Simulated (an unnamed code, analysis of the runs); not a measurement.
## A homologous series of junctions, from (C≡C)1 chain with acetylide ends, between Co atomic chains

Aim: the decay constant of the conductance with molecular length.

Main program and level: unnamed code; DFT PBE, plane waves, PAW; relaxation of a junction, electrodes held but for their tips, in the first sound run; inputs show where later runs differ.

Report form: the programs' logs are mostly left out.

## (1) The structure

The cell holds 18 atoms: 12 Co and 6 C. Cell: a = 7.000 Å, b = 7.000 Å, c = 34.229 Å, α = 90.0°, β = 90.0°, γ = 90.0°. Electrodes: Co atomic chain; the apex atoms were set 10.579 Å apart; the free molecule is C#CC#CC#C. Regions: lower lead, 6 atoms (6 Co); bridge, 6 atoms (6 C); upper lead, 6 atoms (6 Co). Vacuum lies along a and b. The structure is stacked along c, and the current runs across the ab planes.

## (2) Relaxing the junction, 18 atoms, molecule oligoyne 1, acetylide ends, units 1

The bridge and the electrodes' tips relax, while 8 atoms stay at the lead's spacing, so that the ends still repeat as a lead. The cutoff is set under the files' recommended one to save time.

Input file input.yaml:

```yaml
crystal:
  lattice:
    - [7.0, 0.0, 0.0]
    - [0.0, 7.0, 0.0]
    - [0.0, 0.0, 34.2288148308]
  atoms:
    - { symbol: Co, position: [0.499999919, 0.499999973, 0.0], spin: 2.0 }
    - { symbol: Co, position: [0.499999919, 0.499999973, 0.062812575], spin: 2.0 }
    - { symbol: Co, position: [0.499999919, 0.499999973, 0.12562515], spin: 2.0 }
    - { symbol: Co, position: [0.499999919, 0.499999973, 0.188437725], spin: 2.0 }
    - { symbol: Co, position: [0.499999919, 0.499999973, 0.2512503], spin: 2.0 }
    - { symbol: Co, position: [0.499999919, 0.499999973, 0.314062875], spin: 2.0 }
    - { symbol: C, position: [0.49999991, 0.500000011, 0.371011969] }
    - { symbol: C, position: [0.499999914, 0.500000025, 0.406071173] }
    - { symbol: C, position: [0.49999999, 0.500000002, 0.451063807] }
    - { symbol: C, position: [0.500000059, 0.500000007, 0.486123618] }
    - { symbol: C, position: [0.50000009, 0.500000027, 0.531116252] }
    - { symbol: C, position: [0.50000004, 0.500000011, 0.566175456] }
    - { symbol: Co, position: [0.499999919, 0.499999973, 0.62312455], spin: 2.0 }
    - { symbol: Co, position: [0.499999919, 0.499999973, 0.685937125], spin: 2.0 }
    - { symbol: Co, position: [0.499999919, 0.499999973, 0.7487497], spin: 2.0 }
    - { symbol: Co, position: [0.499999919, 0.499999973, 0.811562275], spin: 2.0 }
    - { symbol: Co, position: [0.499999919, 0.499999973, 0.87437485], spin: 2.0 }
    - { symbol: Co, position: [0.499999919, 0.499999973, 0.937187425], spin: 2.0 }
magnetization:
  spin_polarized: true
kpoints:
  mp_grid: { grid: [1, 1, 1] }
scf:
  occupations: { method: fermi_dirac, width: 0.1 }
hamiltonian:
  xc: pbe
relax:
  constraints: [{ sites: [0, 1, 2, 3, 14, 15, 16, 17] }]
  f_tol: 0.07
  max_steps: 30
basis:
  ecutwfc: "340 eV"
```

Started as:

```sh
$ dft run input.yaml --threads 8 --pin off --max-ram 16384MiB --backend cpu --events-out ev --progress --plain --runs-dir out
```

Wall time 31 s (8 threads of Arm Neoverse V2, shared host); peak memory 1.6 GiB; 3.7 min of CPU time.

Relaxation path:

| step | energy less that of the first step (eV) | largest force component (eV/Å) |
| --- | --- | --- |
| 1 | 0.0000 | 8.8244 |
| 2 | -1.3396 | 4.0074 |
| 3 | -1.5975 | 2.4310 |
| 4 | -1.7540 | 0.3018 |
| 5 | -1.7615 | 0.0731 |
| 6 | -1.7630 | 0.0339 |

Forces are held to the 16 operations that the run works with; a distortion that breaks them can't arise in this run.

The atoms that moved most (Å):

| atom | dx | dy | dz | length |
| --- | --- | --- | --- | --- |
| Co6 | 0.000 | 0.000 | 0.221 | 0.221 |
| Co13 | 0.000 | 0.000 | -0.221 | 0.221 |
| Co14 | 0.000 | 0.000 | -0.184 | 0.184 |
| Co5 | 0.000 | 0.000 | 0.184 | 0.184 |
| C11 | 0.000 | 0.000 | -0.183 | 0.183 |
| C8 | 0.000 | 0.000 | 0.183 | 0.183 |
| C7 | 0.000 | 0.000 | 0.125 | 0.125 |
| C12 | 0.000 | 0.000 | -0.125 | 0.125 |

This step gave:

```yaml
energy_at_zero_smearing: -62974.7742 eV
total_moment: 27.57 μB
absolute_moment: 28.02 μB
```

Site moment by atom:

| atom | site moment (μB) |
| --- | --- |
| Co1 | 2.03 |
| Co2 | 2.03 |
| Co3 | 2.05 |
| Co4 | 2.04 |
| Co5 | 2.10 |
| Co6 | 1.94 |
| C7 | 0.01 |
| C8 | 0.03 |
| C9 | 0.02 |
| C10 | 0.02 |
| C11 | 0.03 |
| C12 | 0.01 |
| Co13 | 1.94 |
| Co14 | 2.10 |
| Co15 | 2.04 |
| Co16 | 2.05 |
| Co17 | 2.03 |
| Co18 | 2.03 |

The largest force component on a free atom ends at 0.034 eV/Å, under the limit of 0.07. The apex atoms end 10.14 Å apart, and their nearest bridge atoms lie at 1.85 Å (Co–C) and 1.85 Å (Co–C).

## (3) The open system, 18 atoms, molecule oligoyne 1, acetylide ends

This step: DFT PBE, plane waves, PAW; transmission of a junction between electrodes (unnamed code).

The cell is now read as a scatterer between two semi-infinite leads, named by two sites one period apart. The scattering states in its self-consistent potential are matched to the leads' states at each energy. One point across is taken, as for a wire in vacuum.

Input file input.yaml:

```yaml
crystal:
  lattice:
    - [7.0, 0.0, 0.0]
    - [0.0, 7.0, 0.0]
    - [0.0, 0.0, 34.2288148308]
  atoms:
    - { symbol: Co, position: [0.5, 0.5, 0.0], spin: 2.0 }
    - { symbol: Co, position: [0.5, 0.5, 0.062812575], spin: 2.0 }
    - { symbol: Co, position: [0.5, 0.5, 0.12562515], spin: 2.0 }
    - { symbol: Co, position: [0.5, 0.5, 0.188437725], spin: 2.0 }
    - { symbol: Co, position: [0.5, 0.5, 0.2566225499], spin: 2.1 }
    - { symbol: Co, position: [0.5, 0.5, 0.3205170915], spin: 1.94 }
    - { symbol: C, position: [0.5, 0.5, 0.3746780399] }
    - { symbol: C, position: [0.5, 0.5, 0.4114148066] }
    - { symbol: C, position: [0.5, 0.5, 0.4503280128] }
    - { symbol: C, position: [0.5, 0.5, 0.4868594122] }
    - { symbol: C, position: [0.5, 0.5, 0.5257726184] }
    - { symbol: C, position: [0.5, 0.5, 0.5625093851] }
    - { symbol: Co, position: [0.5, 0.5, 0.6166703335], spin: 1.94 }
    - { symbol: Co, position: [0.5, 0.5, 0.6805648751], spin: 2.1 }
    - { symbol: Co, position: [0.5, 0.5, 0.7487497], spin: 2.0 }
    - { symbol: Co, position: [0.5, 0.5, 0.811562275], spin: 2.0 }
    - { symbol: Co, position: [0.5, 0.5, 0.87437485], spin: 2.0 }
    - { symbol: Co, position: [0.5, 0.5, 0.937187425], spin: 2.0 }
magnetization:
  spin_polarized: true
kpoints:
  mp_grid: { grid: [1, 1, 3] }
scf:
  occupations: { method: fermi_dirac, width: 0.05 }
hamiltonian:
  xc: pbe
output:
  transmission:
    leads: [[17, 0]]
    e_range: [-1.0, 1.0]
    de: 0.05
    kmesh: [1, 1]
    reduced_basis: true
  dos: { projected: true, e_range: [-5, 4] }
  write_potential: true
  write_density: true
  volumetric_format: npy
basis:
  ecutwfc: "340 eV"
```

Run time: 4.9 min. Hardware: 8 threads; peak memory 4.1 GiB; 36 min of CPU time.

Numbers from this step:

| Item | Value |
| --- | --- |
| energy at zero smearing | -62974.8303 eV |
| total moment | 27.89 μB |
| absolute moment | 28.33 μB |
| transmission at the energy nearest the Fermi level, spin up | 1.16e-5 |
| transmission at the energy nearest the Fermi level, spin down | 1.132 |
| channels at the energy nearest the Fermi level, spin up | 1 |
| channels at the energy nearest the Fermi level, spin down | 4 |
| step of the lead's Hamiltonian | 42.6 meV |

Table of transmission by energy, zero at the Fermi level:

| energy (eV) | spin up | spin down |
| --- | --- | --- |
| -1.000 | 0.0273 | 1.37 |
| -0.950 | 0.0205 | 1.16 |
| -0.900 | 0.0142 | 1.07 |
| -0.850 | 0.00741 | 1.08 |
| -0.800 | 3.3e-5 | 1.18 |
| -0.750 | 3.0e-5 | 1.38 |
| -0.700 | 2.7e-5 | 1.65 |
| -0.600 | 2.3e-5 | 2.00 |
| -0.550 | 2.1e-5 | 1.89 |
| -0.500 | 2.0e-5 | 1.67 |
| -0.450 | 1.9e-5 | 1.45 |
| -0.400 | 1.8e-5 | 1.28 |
| -0.350 | 1.7e-5 | 1.16 |
| -0.300 | 1.6e-5 | 1.09 |
| -0.250 | 1.5e-5 | 1.05 |
| -0.200 | 1.4e-5 | 1.03 |
| -0.150 | 1.3e-5 | 1.04 |
| -0.100 | 1.3e-5 | 1.06 |
| -0.050 | 1.2e-5 | 1.09 |
| 0.000 | 1.2e-5 | 1.13 |
| 0.050 | 1.1e-5 | 1.19 |
| 0.100 | 1.1e-5 | 1.26 |
| 0.150 | 1.0e-5 | 1.35 |
| 0.200 | 1.0e-5 | 1.44 |
| 0.250 | 9.6e-6 | 1.55 |
| 0.300 | 9.3e-6 | 1.65 |
| 0.350 | 9.1e-6 | 1.74 |
| 0.400 | 8.9e-6 | 1.80 |
| 0.450 | 8.7e-6 | 1.84 |
| 0.500 | 8.5e-6 | 1.85 |
| 0.550 | 8.3e-6 | 1.83 |
| 0.600 | 8.2e-6 | 1.76 |
| 0.700 | 7.9e-6 | 1.42 |
| 0.750 | 7.8e-6 | 1.17 |
| 0.800 | 7.8e-6 | 0.913 |
| 0.850 | 7.7e-6 | 0.692 |
| 0.900 | 7.6e-6 | 0.518 |
| 0.950 | 7.5e-6 | 0.388 |
| 1.000 | 7.5e-6 | 0.293 |

Table of open channels of the lead by energy, zero at the Fermi level:

| energy (eV) | spin up | spin down |
| --- | --- | --- |
| -1.000 | 4 | 4 |
| -0.900 | 4 | 4 |
| -0.800 | 1 | 5 |
| -0.700 | 1 | 5 |
| -0.600 | 1 | 5 |
| -0.500 | 1 | 5 |
| -0.450 | 1 | 5 |
| -0.350 | 1 | 5 |
| -0.250 | 1 | 5 |
| -0.150 | 1 | 5 |
| -0.050 | 1 | 4 |
| 0.000 | 1 | 4 |
| 0.050 | 1 | 4 |
| 0.150 | 1 | 5 |
| 0.250 | 1 | 5 |
| 0.350 | 1 | 5 |
| 0.450 | 1 | 5 |
| 0.500 | 1 | 5 |
| 0.600 | 1 | 5 |
| 0.700 | 1 | 5 |
| 0.800 | 1 | 5 |
| 0.900 | 1 | 5 |
| 1.000 | 1 | 4 |

Projected DOS an atom over height of the atomic layer and energy from the Fermi level.  broadened by a Gaussian of 0.15 eV, since few k-points sample the long cell.

Ten even steps from '0' (0.01 states/eV) to '9' (4.44 states/eV), each cell a mean:
```
221100000000001122
233321000000123332
665776000000677566
445446000000644544
111212000000212111
231322000000223132
565675201102576565
777676100001676777
666443000000344666
546654100001456645
999998100001899999
555567000000765555
232332000000233232
454551220022155454
656686220022686656
223235000000532322
344222000000222443
211100000000001112
000000023320000000
000000024420000000
000000000000000000
100002300003200001
```
Columns: height of the atomic layer (Å) from 0 to 32.1 (not evenly spaced); rows upwards: energy from the Fermi level (eV) from -4.97 to 1.47.

Site moment by atom:

| atom | site moment (μB) |
| --- | --- |
| Co1 | 2.04 |
| Co2 | 2.03 |
| Co3 | 2.06 |
| Co4 | 2.05 |
| Co5 | 2.11 |
| Co6 | 1.96 |
| C7 | 0.02 |
| C8 | 0.03 |
| C9 | 0.02 |
| C10 | 0.02 |
| C11 | 0.03 |
| C12 | 0.02 |
| Co13 | 1.96 |
| Co14 | 2.11 |
| Co15 | 2.05 |
| Co16 | 2.06 |
| Co17 | 2.03 |
| Co18 | 2.04 |

The transmission at the computed energy nearest the Fermi level is 1.2e-5 and 1.13 for spin up and down, with 1 spin-up and 4 spin-down channels open in the lead. The value hangs on where a semilocal functional puts the molecule's levels, which is known only roughly. The lead's Hamiltonian steps by 42.6 meV, which the program calls too much for a lead.

## (4) Conductance and thermopower from T(E), 18 atoms

This step: Landauer integrals over the computed T(E), interpolated linearly between its energies (analysis of the runs above).

Conductance and thermopower are moments of T(E) over the thermal window; sliding the window along E stands for a gate that leaves T(E) rigid.

This step gave:

```yaml
conductance_at_300_k_interpolated_from_t_e: 0.5696 G₀
thermopower_at_300_k: -6.611 μV/K
lorenz_number_over_l0: 1.014
spin_polarisation_of_the_transmission: -100.00 %
```

T(E) held rigid; rough near sharp steps of T(E). Table of conductance at 300 K by shift of the leads' level:

shift of the leads' level (eV), conductance at 300 K (G₀) and a bar from the least value:
```
   -0.650      0.915 ###########################
   -0.600      0.954 ##############################
   -0.550      0.918 ############################
   -0.500      0.833 ######################
   -0.450      0.736 ###############
   -0.400      0.653 #########
   -0.350      0.592 #####
   -0.300      0.553 ##
   -0.250      0.531 #
   -0.200      0.521 
   -0.150      0.522 
   -0.100      0.531 #
   -0.050      0.547 ##
    0.000      0.570 ###
    0.050      0.599 #####
    0.100      0.634 ########
    0.150      0.676 ###########
    0.200      0.723 ##############
    0.250      0.773 #################
    0.300      0.821 #####################
    0.350      0.863 ########################
    0.400      0.895 ##########################
    0.450      0.914 ###########################
    0.500      0.918 ############################
    0.550      0.902 ##########################
    0.600      0.862 ########################
    0.650      0.794 ###################
```

T(E) held rigid; rough near sharp steps of T(E). Table of thermopower at 300 K by shift of the leads' level:

| shift of the leads' level (eV) | thermopower at 300 K (μV/K) |
| --- | --- |
| -0.650 | -11.0 |
| -0.600 | -0.228 |
| -0.550 | 9.73 |
| -0.500 | 16.1 |
| -0.450 | 17.9 |
| -0.400 | 16.0 |
| -0.350 | 12.3 |
| -0.300 | 8.17 |
| -0.250 | 4.36 |
| -0.200 | 1.18 |
| -0.150 | -1.37 |
| -0.100 | -3.42 |
| -0.050 | -5.13 |
| 0.000 | -6.61 |
| 0.050 | -7.90 |
| 0.100 | -8.96 |
| 0.150 | -9.64 |
| 0.200 | -9.78 |
| 0.250 | -9.26 |
| 0.300 | -8.06 |
| 0.350 | -6.30 |
| 0.400 | -4.17 |
| 0.450 | -1.78 |
| 0.500 | 0.979 |
| 0.550 | 4.48 |
| 0.600 | 9.16 |
| 0.650 | 15.2 |

The two levels move by half the bias each and T(E) is held rigid. Table of current from the zero-bias T(E) by bias:

| bias (V) | current from the zero-bias T(E) (μA) |
| --- | --- |
| 0.000 | 0 |
| 0.100 | 4.42 |
| 0.200 | 8.89 |
| 0.300 | 13.5 |
| 0.400 | 18.2 |
| 0.500 | 23.1 |
| 0.600 | 28.3 |
| 0.700 | 33.8 |
| 0.800 | 39.6 |
| 0.900 | 45.8 |
| 1.000 | 52.4 |
| 1.100 | 59.3 |
| 1.200 | 66.4 |
| 1.300 | 73.3 |
| 1.400 | 79.5 |

By hand, Mott's formula: S = −(π²k²T/3e) d ln T/dE, and π²k²T/3e = 7.33 μV/K × eV at 300 K. The computed T is 1.09 at -0.050 eV and 1.19 at +0.050 eV (both spins added), so d ln T/dE ≈ 0.901 per eV and S ≈ -6.60 μV/K, against -6.61 from the integrals.

The thermopower is -6.61 μV/K. The Lorenz ratio is 1.01, where the Wiedemann-Franz law gives 1. These values rest on a semilocal level alignment and on the mesh across the current. Moving the level by up to 0.1 eV either way gives -9.0 to -3.4 μV/K.

## (5) Relaxation of the scattering region, 20 atoms, molecule oligoyne 2, acetylide ends, units 2

This step: DFT PBE, plane waves, PAW; relaxation of a junction, electrodes held but for their tips (unnamed code).

System of this step: (C≡C)2 chain with acetylide ends, between Co atomic chains. The cell holds 20 atoms: 12 Co and 8 C. Cell: a = 7.000 Å, b = 7.000 Å, c = 36.969 Å, α = 90.0°, β = 90.0°, γ = 90.0°. Electrodes: Co atomic chain; the apex atoms were set 13.319 Å apart; the free molecule is C#CC#CC#CC#C. Regions: lower lead, 6 atoms (6 Co); bridge, 8 atoms (8 C); upper lead, 6 atoms (6 Co). Vacuum lies along a and b. The structure is stacked along c, and the current runs across the ab planes.

Input file input.yaml:

```yaml
crystal:
  lattice:
    - [7.0, 0.0, 0.0]
    - [0.0, 7.0, 0.0]
    - [0.0, 0.0, 36.9686117508]
  atoms:
    - { symbol: Co, position: [0.499999748, 0.500000002, 0.0], spin: 2.0 }
    - { symbol: Co, position: [0.499999748, 0.500000002, 0.058157445], spin: 2.0 }
    - { symbol: Co, position: [0.499999748, 0.500000002, 0.11631489], spin: 2.0 }
    - { symbol: Co, position: [0.499999748, 0.500000002, 0.174472335], spin: 2.0 }
    - { symbol: Co, position: [0.499999748, 0.500000002, 0.232629779], spin: 2.0 }
    - { symbol: Co, position: [0.499999748, 0.500000002, 0.290787224], spin: 2.0 }
    - { symbol: C, position: [0.499999975, 0.500000004, 0.343515739] }
    - { symbol: C, position: [0.500000103, 0.500000003, 0.375976467] }
    - { symbol: C, position: [0.500000219, 0.5, 0.417633578] }
    - { symbol: C, position: [0.500000252, 0.5, 0.45009458] }
    - { symbol: C, position: [0.500000217, 0.499999997, 0.491747975] }
    - { symbol: C, position: [0.500000151, 0.499999997, 0.524208977] }
    - { symbol: C, position: [0.500000023, 0.499999996, 0.565866089] }
    - { symbol: C, position: [0.499999923, 0.499999996, 0.598326816] }
    - { symbol: Co, position: [0.499999748, 0.500000002, 0.651055331], spin: 2.0 }
    - { symbol: Co, position: [0.499999748, 0.500000002, 0.709212776], spin: 2.0 }
    - { symbol: Co, position: [0.499999748, 0.500000002, 0.767370221], spin: 2.0 }
    - { symbol: Co, position: [0.499999748, 0.500000002, 0.825527665], spin: 2.0 }
    - { symbol: Co, position: [0.499999748, 0.500000002, 0.88368511], spin: 2.0 }
    - { symbol: Co, position: [0.499999748, 0.500000002, 0.941842555], spin: 2.0 }
magnetization:
  spin_polarized: true
kpoints:
  mp_grid: { grid: [1, 1, 1] }
scf:
  occupations: { method: fermi_dirac, width: 0.1 }
hamiltonian:
  xc: pbe
relax:
  constraints: [{ sites: [0, 1, 2, 3, 16, 17, 18, 19] }]
  f_tol: 0.07
  max_steps: 30
basis:
  ecutwfc: "340 eV"
```

Run time: 30 s. Hardware: 8 threads; peak memory 1.6 GiB.

Step by step:

| step | energy less that of the first step (eV) | largest force component (eV/Å) |
| --- | --- | --- |
| 1 | 0.0000 | 8.7712 |
| 2 | -1.8495 | 4.1124 |
| 3 | -2.2875 | 2.5371 |
| 4 | -2.4880 | 0.3718 |
| 5 | -2.5048 | 0.1182 |
| 6 | -2.5093 | 0.1026 |
| 7 | -2.5100 | 0.0202 |

The run keeps the 16 symmetry operations that it works with, so distortions that break them were not tested.

The atoms that moved most (Å):

| atom | dx | dy | dz | length |
| --- | --- | --- | --- | --- |
| Co6 | 0.000 | 0.000 | 0.285 | 0.285 |
| Co15 | 0.000 | 0.000 | -0.285 | 0.285 |
| C13 | 0.000 | 0.000 | -0.262 | 0.262 |
| C8 | 0.000 | 0.000 | 0.262 | 0.262 |
| Co5 | 0.000 | 0.000 | 0.252 | 0.252 |
| Co16 | 0.000 | 0.000 | -0.252 | 0.252 |
| C7 | 0.000 | 0.000 | 0.202 | 0.202 |
| C14 | 0.000 | 0.000 | -0.202 | 0.202 |

Final coordinates:

```cif
data_structure
_symmetry_space_group_name_H-M 'P 1'
_symmetry_Int_Tables_number 1
_cell_length_a 7.0000
_cell_length_b 7.0000
_cell_length_c 36.9686
_cell_angle_alpha 90.000
_cell_angle_beta 90.000
_cell_angle_gamma 90.000
_cell_volume 1811.46
loop_
_atom_site_label
_atom_site_type_symbol
_atom_site_fract_x
_atom_site_fract_y
_atom_site_fract_z
_atom_site_occupancy
Co1 Co 0.50000 0.50000 0.00000 1
Co2 Co 0.50000 0.50000 0.05816 1
Co3 Co 0.50000 0.50000 0.11631 1
Co4 Co 0.50000 0.50000 0.17447 1
Co5 Co 0.50000 0.50000 0.23946 1
Co6 Co 0.50000 0.50000 0.29851 1
C7 C 0.50000 0.50000 0.34899 1
C8 C 0.50000 0.50000 0.38306 1
C9 C 0.50000 0.50000 0.41909 1
C10 C 0.50000 0.50000 0.45300 1
C11 C 0.50000 0.50000 0.48884 1
C12 C 0.50000 0.50000 0.52275 1
C13 C 0.50000 0.50000 0.55879 1
C14 C 0.50000 0.50000 0.59285 1
Co15 Co 0.50000 0.50000 0.64333 1
Co16 Co 0.50000 0.50000 0.70239 1
Co17 Co 0.50000 0.50000 0.76737 1
Co18 Co 0.50000 0.50000 0.82553 1
Co19 Co 0.50000 0.50000 0.88369 1
Co20 Co 0.50000 0.50000 0.94184 1
```

The largest force component on a free atom ends at 0.020 eV/Å, under the limit of 0.07. The apex atoms end 12.75 Å apart, and their nearest bridge atoms lie at 1.87 Å (Co–C) and 1.87 Å (Co–C).

(Part 1 of 3 ends here.)

[Logs are printed without paths, hosts, clocks, repeated set-up lines and the standing remarks that a program may print on its own settings, such as how far it seeks lower states.]

[Hosts, paths, dates, database ids (printed as entryN), source tags and the programs' standing remarks are cut or masked in the printed files.]
